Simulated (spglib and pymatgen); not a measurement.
Space group P-62m (No. 189); a = 6.8519 Å, b = 6.8519 Å, c = 3.8583 Å, α = 90.00°, β = 90.00°, γ = 120.00°

```json
[
 {"atom": "Er", "site": "3g", "symmetry": "m2m", "x": "0.5830", "y": "0.5830", "z": "0.5000"},
 {"atom": "Al", "site": "3f", "symmetry": "m2m", "x": "0.2347", "y": "0.2347", "z": "0.0000"},
 {"atom": "Ni", "site": "2c", "symmetry": "-6..", "x": "0.3333", "y": "0.6667", "z": "0.0000"},
 {"atom": "Ni", "site": "1b", "symmetry": "-62m", "x": "0.0000", "y": "0.0000", "z": "0.5000"}
]
```

**Question.** Do the factor-group analysis of the Γ-point phonons.

**Answer.** Point group -6m2, 9 atoms in the primitive cell, 27 modes. Γ = 2A1' + 2A2' + 7E' + A1'' + 4A2'' + 2E''. Acoustic: E' + A2''. IR active: 6E' + 3A2''. Raman active: 2A1' + 6E' + 2E''. Silent: 2A2' + A1''. (Labels as in phonopy's character tables, standard setting.)

Coordinates from mp-1078826 of the Materials Project (computed, not measured). Worked out with spglib and pymatgen to 0.01 Å.
